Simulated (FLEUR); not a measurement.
## MnAs: parallel and opposed starts

Wanted: the moments of MnAs and the energy of each order that was tried.

Main program and level: FLEUR MaX-R8.1; PBEsol; all-electron FLAPW, Dirac cores, scalar-relativistic bands.

Experimental background.

For MnAs, hexagonal NiAs-type (stoichiometric single crystal from earlier work, 0 K), “Tunable Second-Order Structural Transition in As-Deficient MnAs” (2024, arxiv:2408.07781) quotes earlier work: moment (saturation moment per Mn at 0 K, earlier single crystal) 3.4 ± 0.03 μB [literature value quoted from ref. [15]; 0 K value is necessarily extrapolated].

The database entry behind the starting cell differs from later determinations by our own check (0.1 to 0.3 % short, probably kX units), so it need not match the best structure at ambient conditions.

## Step 1: The starting structure

Symmetry: P6_3/mmc, No. 194, hexagonal system. The conventional cell has a = 3.710 Å, b = 3.710 Å, c = 5.691 Å, α = 90.00°, β = 90.00°, γ = 120.00°. Mn has 6 As at 2.57 Å and 2 Mn at 2.85 Å nearest. Nearest to As lie 6 Mn at 2.57 Å. Farther neighbours are not listed.

Structure file:

```
Mn As
1.0
     3.71000    0.00000    0.00000
    -1.85500    3.21295    0.00000
     0.00000    0.00000    5.69100
Mn As
2 2
Direct
  0.00000 0.00000 0.00000
  0.00000 0.00000 0.50000
  0.33333 0.66667 0.25000
  0.66667 0.33333 0.75000
```

## Step 2: Start 1: ferro ++

The parallel start is the test of whether parallel moments hold.

inpgen writes inp.xml from crystal.txt; cutoffs, mixing, functional, smearing and local orbitals are then set in the file. The k list default-1 (kpts.xml, not shown) is a Γ-centred 8×8×8 mesh; where the ranks do not divide the number of points, some are split in two of half the weight.

Input file inp.xml:

```
<?xml version="1.0" encoding="UTF-8" standalone="no"?>
<fleurInput fleurInputVersion="0.39">
   <comment>
      MnAs
   </comment>
   <calculationSetup>
      <cutoffs Kmax="3.6" Gmax="10.8" GmaxXC="10.8" numbands="0"/>
      <scfLoop itmax="90" minDistance="0.00002" maxIterBroyd="15" imix="Anderson" alpha="0.05" precondParam="0.0" spinf="2.0" sdNocoIR="T"/>
      <coreElectrons ctail="T" frcor="F" kcrel="1" coretail_lmax="0"/>
      <xcFunctional name="PBEs" relativisticCorrections="F"/>
      <magnetism jspins="2"/>
      <soc l_soc="F" theta="0.0" phi="0.0" spav="F"/>
      <expertModes spex="0" secvar="F"/>
      <geometryOptimization l_f="F" forcealpha="1.0" forcemix="BFGS" epsdisp="0.00001" epsforce="0.00001"/>
      <ldaU l_linMix="F" mixParam="0.05" spinf="1.0"/>
   </calculationSetup>
   <cell>
      <bzIntegration valenceElectrons="60.0" mode="hist" fermiSmearingEnergy="0.00183747">
         <kPointListSelection listName="default-1"/>
         <xi:include xmlns:xi="http://www.w3.org/2001/XInclude" href="kpts.xml"> </xi:include>
      </bzIntegration>
      <xi:include xmlns:xi="http://www.w3.org/2001/XInclude" href="sym.xml"> </xi:include>
      <bulkLattice scale="1.0">
         <bravaisMatrix>
            <row-1>    7.0108839222282047     0.0000000000188973     0.0000000000000000</row-1>
            <row-2>   -3.5054419611141023     6.0716035796279417     0.0000000000000000</row-2>
            <row-3>    0.0000000000000000     0.0000000000000000    10.7544313750985996</row-3>
         </bravaisMatrix>
      </bulkLattice>
   </cell>
   <atomSpecies>
      <species name="Manganese 3.501" element="Mn" atomicNumber="25">
         <mtSphere radius="2.37" gridPoints="783" logIncrement="0.016"/>
         <atomicCutoffs lmax="8" lnonsphr="6"/>
         <electronConfig flipSpins="F">
            <coreConfig>(1s1/2) (2s1/2) (2p1/2) (2p3/2)</coreConfig>
            <valenceConfig>(3s1/2) (3p1/2) (3p3/2) (4s1/2) (3d3/2) (3d5/2)</valenceConfig>
            <stateOccupation state="(3d3/2)" spinUp="1.2505" spinDown="0.7495"/>
            <stateOccupation state="(3d5/2)" spinUp="3.0" spinDown="0.0"/>
         </electronConfig>
         <energyParameters s="4" p="4" d="3" f="4"/>
         <lo type="SCLO" l="0" n="3" eDeriv="0"/>
         <lo type="SCLO" l="1" n="3" eDeriv="0"/>
      </species>
      <species name="Arsenic (As)" element="As" atomicNumber="33">
         <mtSphere radius="2.37" gridPoints="783" logIncrement="0.016"/>
         <atomicCutoffs lmax="8" lnonsphr="6"/>
         <electronConfig flipSpins="F">
            <coreConfig>(1s1/2) (2s1/2) (2p1/2) (2p3/2) (3s1/2) (3p1/2) (3p3/2)</coreConfig>
            <valenceConfig>(4s1/2) (3d3/2) (3d5/2) (4p1/2) (4p3/2)</valenceConfig>
            <stateOccupation state="(4p1/2)" spinUp="0.500000" spinDown="0.500000"/>
            <stateOccupation state="(4p3/2)" spinUp="1.000000" spinDown="1.000000"/>
         </electronConfig>
         <energyParameters s="4" p="4" d="3" f="4"/>
      </species>
   </atomSpecies>
   <atomGroups>
      <atomGroup species="Manganese 3.501">
         <relPos label="                   1">.0000000000 .0000000000 .0000000000</relPos>
         <relPos label="                   2">.0000000000 .0000000000 1.000/2.000</relPos>
         <force calculate="T" relaxXYZ="TTT"/>
      </atomGroup>
      <atomGroup species="Arsenic (As)">
         <relPos label="                   3">1.000/3.000 -1.000/3.000 1.000/4.000</relPos>
         <relPos label="                   4">-1.000/3.000 1.000/3.000 -1.000/4.000</relPos>
         <force calculate="T" relaxXYZ="TTT"/>
      </atomGroup>
   </atomGroups>
   <output dos="F" band="F" slice="F">
      <bandDOS minEnergy="-.5*Htr" maxEnergy="0.5*Htr" sigma="0.015" storeEVData="T"/>
      <plotting iplot="0" polar="F">
         <plot TwoD="T" vec1="  1.0  0.0  0.0" vec2="  0.0  1.0  0.0" vec3="  0.0  0.0  1.0" zero="  0.0  0.0  0.0" file="plot"/>
      </plotting>
      <moessbauerParams electricFieldGradient="F" isomerShift="T" coreHyperfine="T" valenceHyperfine="T"/>
   </output>
</fleurInput>
```

Input file crystal.txt:

```
MnAs
&input film=F cartesian=F /
3.70999999998  0.00000000001  0.00000000000
-1.85499999999  3.21295424802  0.00000000000
0.00000000000  0.00000000000  5.69100000000
1.8897261246
1.0 1.0 1.0

4
25 0.00000000000  0.00000000000  0.00000000000 : 3.501
25 0.00000000000  0.00000000000  0.50000000000 : 3.501
33 0.33333333333  0.66666666667  0.25000000000
33 0.66666666667  0.33333333333  0.75000000000

&kpt div1=8 div2=8 div3=8 gamma=T /
```

Run with:

```
> OMP_NUM_THREADS=1 inpgen -f crystal.txt > inpgen.log  # inp.xml is then edited as shown
> OMP_NUM_THREADS=1 mpirun -n 4 fleur_MPI > fleur.log
```

Output:

```text
Welcome to FLEUR        (www.flapw.de)
      MaX-Release 8.1          (www.max-centre.eu)

 ========== k-point set info ==========
 Selected k-point list: default-1
 k-point list type: mesh
 0 x 0 x 0
 Number of k points: 52

 ------------Calculation Setup---------------------------
 Number of MPI-tasks      :            4
 Number of PE/node        :            4
 Number of OMP-threads    :            1
 k-points in parallel     :            4
 pe's per k-point         :            1
 No of k-point loops      :           13
 Eigenvalue solver        :       lapack
 Number of basis functions:          392
 Approximate size of matrices (H+S) per k-point:         0.002 GB
 --------------------------------------------------------
 [... lines of the core solver left out ...]
 Iteration:     1   Distance:       7.12806464 me/bohr^3
 [... lines of the core solver left out ...]
 Iteration:     2   Distance:       6.13439415 me/bohr^3
 [... lines of the core solver left out ...]
 Iteration:     3   Distance:       4.93547751 me/bohr^3
 [... lines of the core solver left out ...]
 Iteration:     4   Distance:       1.91383469 me/bohr^3
 [... lines of the core solver left out ...]
 Iteration:     5   Distance:       1.70454880 me/bohr^3
 [... lines of the core solver left out ...]
[... rest left out ...]

--- out.xml (last complete iteration) ---
<iteration numberForCurrentRun="   20" overallNumber="   20">
         <energyParameters units="Htr">
            <atomicEP atomType="1" spin="1" branch="4s" branchLowest="-2.66" branchHighest="1.72" value="0.1335781977"/>
            <atomicEP atomType="1" spin="1" branch="4p" branchLowest="-1.50" branchHighest="2.26" value="0.2632089088"/>
            <atomicEP atomType="1" spin="1" branch="3d" branchLowest="-9.99" branchHighest="0.34" value="0.2010715449"/>
            <atomicEP atomType="1" spin="1" branch="4f" branchLowest="-9.99" branchHighest="3.19" value="0.5723052157"/>
            <loAtomicEP atomType="1" spin="1" branch="3s" branchLowest="-26.79" branchHighest="-2.66" value="-2.6695473619"/>
            <loAtomicEP atomType="1" spin="1" branch="3p" branchLowest="-22.61" branchHighest="-1.50" value="-1.5263607889"/>
            <atomicEP atomType="2" spin="1" branch="4s" branchLowest="-6.50" branchHighest="0.51" value="-0.1179640625"/>
            <atomicEP atomType="2" spin="1" branch="4p" branchLowest="-4.42" branchHighest="1.15" value="0.1642020382"/>
            <atomicEP atomType="2" spin="1" branch="3d" branchLowest="-9.99" branchHighest="-1.01" value="-1.0050557817"/>
            <atomicEP atomType="2" spin="1" branch="4f" branchLowest="-9.99" branchHighest="3.11" value="0.5648144316"/>
            <atomicEP atomType="1" spin="2" branch="4s" branchLowest="-2.53" branchHighest="1.83" value="0.1694419307"/>
            <atomicEP atomType="1" spin="2" branch="4p" branchLowest="-1.38" branchHighest="2.37" value="0.2933687750"/>
            <atomicEP atomType="1" spin="2" branch="3d" branchLowest="-9.99" branchHighest="0.47" value="0.2995255474"/>
            <atomicEP atomType="1" spin="2" branch="4f" branchLowest="-9.99" branchHighest="3.30" value="0.5978698753"/>
            <loAtomicEP atomType="1" spin="2" branch="3s" branchLowest="-26.73" branchHighest="-2.53" value="-2.5412353221"/>
            <loAtomicEP atomType="1" spin="2" branch="3p" branchLowest="-22.57" branchHighest="-1.38" value="-1.4004202278"/>
            <atomicEP atomType="2" spin="2" branch="4s" branchLowest="-6.50" branchHighest="0.50" value="-0.1279504571"/>
            <atomicEP atomType="2" spin="2" branch="4p" branchLowest="-4.42" branchHighest="1.14" value="0.1523416717"/>
            <atomicEP atomType="2" spin="2" branch="3d" branchLowest="-9.99" branchHighest="-1.01" value="-1.0059378354"/>
            <atomicEP atomType="2" spin="2" branch="4f" branchLowest="-9.99" branchHighest="3.10" value="0.5518271416"/>
         </energyParameters>
         <bandgap value="0.0000000000" units="eV"/>
         <sumValenceSingleParticleEnergies value="-44.8936127770" units="Htr"/>
         <FermiEnergy value="0.3046522365" units="Htr"/>
         <valenceDensity>
            <mtCharges spin="1">
               <mtCharge atomType="1" total="8.5285481" s="1.1698553" p="3.1648916" d="4.1807245" f="0.0110156"/>
               <mtCharge atomType="2" total="6.6611404" s="0.7198584" p="0.9146401" d="5.0118272" f="0.0111134"/>
            </mtCharges>
            <mtCharges spin="2">
               <mtCharge atomType="1" total="5.2304600" s="1.1303837" p="3.1427361" d="0.9443936" f="0.0107238"/>
               <mtCharge atomType="2" total="6.8045461" s="0.7058783" p="1.0885512" d="5.0040808" f="0.0047312"/>
            </mtCharges>
            <spinDependentCharge spin="1" total="33.2274308" interstitial="2.8480539" mtSpheres="30.3793769"/>
            <spinDependentCharge spin="2" total="26.7725692" interstitial="2.7025570" mtSpheres="24.0700122"/>
            <totalCharge value="60.0000000000"/>
         </valenceDensity>
         <allElectronCharges>
            <spinDependentCharge spin="1" total="61.2274422" interstitial="2.8482219" mtSpheres="58.3792203"/>
            <spinDependentCharge spin="2" total="54.7725578" interstitial="2.7027267" mtSpheres="52.0698310"/>
            <totalCharge value="115.9999999809"/>
         </allElectronCharges>
         <magneticMomentsInMTSpheres units="muBohr">
            <globalMagMoment atomType="1" vec="0.00000   0.00000   3.29810"/>
            <localMagMoment atomType="1" vec="0.00000   0.00000   3.29810"/>
            <globalMagMoment atomType="2" vec="0.00000   0.00000  -0.14341"/>
            <localMagMoment atomType="2" vec="0.00000   0.00000  -0.14341"/>
         </magneticMomentsInMTSpheres>
         <moessbauerParams unitsHFF="kG" unitsIS="e/bohr^3" unitsEFG="Htr/bohr^2">
            <coreHyperfineField atomType="1" hffTotal="-696.77110" isTotal="13018.83769">
               <shell n="1" l="0" hff="-9.99326" isomerShift="11911.52975"/>
               <shell n="2" l="0" hff="-688.49828" isomerShift="1101.79767"/>
               <shell n="2" l="1" hff="1.72043" isomerShift="5.51026"/>
            </coreHyperfineField>
            <coreHyperfineField atomType="2" hffTotal="5.60964" isTotal="35694.26028">
               <shell n="1" l="0" hff="10.04489" isomerShift="31913.38429"/>
               <shell n="2" l="0" hff="-3.10500" isomerShift="3240.88089"/>
               <shell n="2" l="1" hff="0.06914" isomerShift="30.51934"/>
               <shell n="3" l="0" hff="-1.49346" isomerShift="504.71396"/>
               <shell n="3" l="1" hff="0.09407" isomerShift="4.76181"/>
            </coreHyperfineField>
            <isomerShift atomType="1" nucleusRadius="0.0000898" averageDensity="13181.30726"/>
            <isomerShift atomType="2" nucleusRadius="0.0000996" averageDensity="35735.96405"/>
         </moessbauerParams>
         <totalEnergy value="    -6834.1109670751" units="Htr">
            <sumOfEigenvalues value="    -3947.9884720672">
               <coreElectrons value="-3903.0948592901"/>
               <valenceElectrons value="-44.8936127770"/>
            </sumOfEigenvalues>
            <densityCoulombPotentialIntegral value="-10562.1157700587"/>
            <densityEffectivePotentialIntegral value="-10912.0928261365"/>
            <chargeDenXCDenIntegral value="-266.9602640670"/>
            <FockExchangeEnergyValence value="0.0000000000"/>
            <FockExchangeEnergyCore value="0.0000000000"/>
            <atomTypeDependentContributions atomType="1">
               <electronNucleiInteractionDifferentMTs value="2759.6631460234"/>
               <MadelungTerm value="-19.3507858213"/>
            </atomTypeDependentContributions>
            <atomTypeDependentContributions atomType="2">
               <electronNucleiInteractionDifferentMTs value="5441.7150145842"/>
               <MadelungTerm value="-29.4682256192"/>
            </atomTypeDependentContributions>
            <tkbTimesEntropy value="0.0006951427"/>
            <freeEnergy value="-6834.1116622178"/>
            <extrapolationTo0K value="-6834.1113146465"/>
         </totalEnergy>
         <densityConvergence units="me/bohr^3">
            <chargeDensity spin="1" distance="0.0000048124"/>
            <chargeDensity spin="2" distance="0.0000044295"/>
            <overallChargeDensity distance="0.0000070941"/>
            <spinDensity distance="0.0000059358"/>
         </densityConvergence>
      </iteration>
```

Run time: 32 s. Hardware: 4 MPI ranks of Intel Xeon Platinum 8488C (Sapphire Rapids), shared host; peak memory 0.26 GiB.

Spin moment in the muffin-tin sphere by atom:

| atom | spin moment in the muffin-tin sphere (μB) |
| --- | --- |
| Mn1 | 3.30 |
| Mn2 | 3.30 |
| As3 | -0.14 |
| As4 | -0.14 |

Read from the output:

```yaml
free_energy: -185965.6521 eV
program_s_band_gap_on_this_mesh_in_a_metal_only_a_level_spacing: 0 eV
magnetization: 6.455 μB
final_state: ferromagnetic, with opposed induced moments
```

After 20 cycles the largest moment stands at 3.30 μB.

## Step 3: Run 2 (antiferro +-)

An opposed order shows whether neighbours prefer unlike signs.

Edit inp.xml of step 2 so:

```diff
@@ -44,2 +44,15 @@
       </species>
+      <species name="Manganese -3.501" element="Mn" atomicNumber="25">
+         <mtSphere radius="2.37" gridPoints="783" logIncrement="0.016"/>
+         <atomicCutoffs lmax="8" lnonsphr="6"/>
+         <electronConfig flipSpins="F">
+            <coreConfig>(1s1/2) (2s1/2) (2p1/2) (2p3/2)</coreConfig>
+            <valenceConfig>(3s1/2) (3p1/2) (3p3/2) (4s1/2) (3d3/2) (3d5/2)</valenceConfig>
+            <stateOccupation state="(3d3/2)" spinUp="0.7495" spinDown="1.2505"/>
+            <stateOccupation state="(3d5/2)" spinUp="0.0" spinDown="3.0"/>
+         </electronConfig>
+         <energyParameters s="4" p="4" d="3" f="4"/>
+         <lo type="SCLO" l="0" n="3" eDeriv="0"/>
+         <lo type="SCLO" l="1" n="3" eDeriv="0"/>
+      </species>
       <species name="Arsenic (As)" element="As" atomicNumber="33">
@@ -59,2 +72,5 @@
          <relPos label="                   1">.0000000000 .0000000000 .0000000000</relPos>
+         <force calculate="T" relaxXYZ="TTT"/>
+      </atomGroup>
+      <atomGroup species="Manganese -3.501">
          <relPos label="                   2">.0000000000 .0000000000 1.000/2.000</relPos>
```

Edit crystal.txt of step 2 so:

```diff
@@ -10,3 +10,3 @@
 25 0.00000000000  0.00000000000  0.00000000000 : 3.501
-25 0.00000000000  0.00000000000  0.50000000000 : 3.501
+25 0.00000000000  0.00000000000  0.50000000000 : -3.501
 33 0.33333333333  0.66666666667  0.25000000000
```

Output:

```text
[banner, memory and clock lines left out]
Welcome to FLEUR        (www.flapw.de)
      MaX-Release 8.1          (www.max-centre.eu)

 ========== k-point set info ==========
 Selected k-point list: default-1
 k-point list type: mesh
 0 x 0 x 0
 Number of k points: 68

 ------------Calculation Setup---------------------------
 Number of PE/node        :            4
 Number of OMP-threads    :            1
 k-points in parallel     :            4
 pe's per k-point         :            1
 No of k-point loops      :           17
 Eigenvalue solver        :       lapack
 Number of basis functions:          392
 Approximate size of matrices (H+S) per k-point:         0.002 GB
 [... lines of the core solver left out ...]
 Iteration:     1   Distance:       6.59348314 me/bohr^3
 [... lines of the core solver left out ...]
 Iteration:     2   Distance:       6.20134361 me/bohr^3
 [... lines of the core solver left out ...]
 Iteration:     3   Distance:       5.35170451 me/bohr^3
 [... lines of the core solver left out ...]
 Iteration:     4   Distance:       2.14941152 me/bohr^3
 [... lines of the core solver left out ...]
 Iteration:     5   Distance:       1.81476533 me/bohr^3
 [... lines of the core solver left out ...]
 Iteration:     6   Distance:       0.65846004 me/bohr^3
 [... lines of the core solver left out ...]
 Iteration:     7   Distance:       0.66730740 me/bohr^3
 [... lines of the core solver left out ...]
[... rest left out ...]

--- out.xml (last complete iteration) ---
<iteration numberForCurrentRun="   23" overallNumber="   23">
         [... left out ...]
         <bandgap value="0.0000000004" units="eV"/>
         <sumValenceSingleParticleEnergies value="-44.9349755287" units="Htr"/>
         <FermiEnergy value="0.2976108475" units="Htr"/>
         <valenceDensity>
            <mtCharges spin="1">
               <mtCharge atomType="1" total="8.4549536" s="1.1669232" p="3.1692019" d="4.1062386" f="0.0106780"/>
               <mtCharge atomType="2" total="5.3097662" s="1.1299276" p="3.1360246" d="1.0307621" f="0.0106631"/>
               <mtCharge atomType="3" total="6.7286081" s="0.7082508" p="1.0008787" d="5.0091364" f="0.0077988"/>
            </mtCharges>
            <mtCharges spin="2">
               <mtCharge atomType="1" total="5.3097662" s="1.1299276" p="3.1360246" d="1.0307621" f="0.0106631"/>
               <mtCharge atomType="2" total="8.4549536" s="1.1669232" p="3.1692019" d="4.1062386" f="0.0106780"/>
               <mtCharge atomType="3" total="6.7286081" s="0.7082508" p="1.0008787" d="5.0091364" f="0.0077988"/>
            </mtCharges>
            <spinDependentCharge spin="1" total="30.0000000" interstitial="2.7780640" mtSpheres="27.2219360"/>
            <spinDependentCharge spin="2" total="30.0000000" interstitial="2.7780640" mtSpheres="27.2219360"/>
            <totalCharge value="59.9999999999"/>
         </valenceDensity>
         [... left out ...]
         <magneticMomentsInMTSpheres units="muBohr">
            <globalMagMoment atomType="1" vec="0.00000   0.00000   3.14520"/>
            <localMagMoment atomType="1" vec="0.00000   0.00000   3.14520"/>
            <globalMagMoment atomType="2" vec="0.00000   0.00000  -3.14520"/>
            <localMagMoment atomType="2" vec="0.00000   0.00000  -3.14520"/>
            <globalMagMoment atomType="3" vec="0.00000   0.00000   0.00000"/>
            <localMagMoment atomType="3" vec="0.00000   0.00000   0.00000"/>
         </magneticMomentsInMTSpheres>
         [... left out ...]
         <totalEnergy value="    -6834.1021748790" units="Htr">
            <sumOfEigenvalues value="    -3948.1282891929">
               <coreElectrons value="-3903.1933136642"/>
               <valenceElectrons value="-44.9349755287"/>
            </sumOfEigenvalues>
            <densityCoulombPotentialIntegral value="-10562.1950692068"/>
            <densityEffectivePotentialIntegral value="-10912.1404991703"/>
            <chargeDenXCDenIntegral value="-266.9368234716"/>
            <FockExchangeEnergyValence value="0.0000000000"/>
            <FockExchangeEnergyCore value="0.0000000000"/>
         [... left out ...]
            <tkbTimesEntropy value="0.0011851742"/>
            <freeEnergy value="-6834.1033600533"/>
            <extrapolationTo0K value="-6834.1027674662"/>
         </totalEnergy>
         <densityConvergence units="me/bohr^3">
            <chargeDensity spin="1" distance="0.0000061493"/>
            <chargeDensity spin="2" distance="0.0000061711"/>
            <overallChargeDensity distance="0.0000072089"/>
            <spinDensity distance="0.0000099912"/>
         </densityConvergence>
      </iteration>
```

Wall time 47 s (4 MPI ranks); peak memory 0.32 GiB.

Spin moment in the muffin-tin sphere by atom:

| atom | spin moment in the muffin-tin sphere (μB) |
| --- | --- |
| Mn1 | 3.15 |
| Mn2 | -3.15 |
| As3 | 0.00 |
| As4 | 0.00 |

Numbers from this step:

```yaml
free_energy: -185965.4262 eV
program_s_band_gap_on_this_mesh_in_a_metal_only_a_level_spacing: 4.00e-10 eV
magnetization: 0 μB
final_state: antiferromagnetic
```

It lies 113 meV a seeded atom over the first start, and its largest moment is 3.15 μB against 3.30 μB.

(Part 1 of 2 ends here.)

[Logs and program files are shortened in this print: banners, set-up blocks, solver, clock and traceback lines can be left out without a mark of their own.]

[Logs are printed without paths, hosts, clocks, repeated set-up lines and the standing remarks that a program may print on its own settings, such as how far it seeks lower states.]

[Hosts, paths, dates, database ids (printed as entryN), source tags and the programs' standing remarks are cut or masked in the printed files.]

[Where a cell is said to come from a database of computed structures, the database is the Materials Project.]
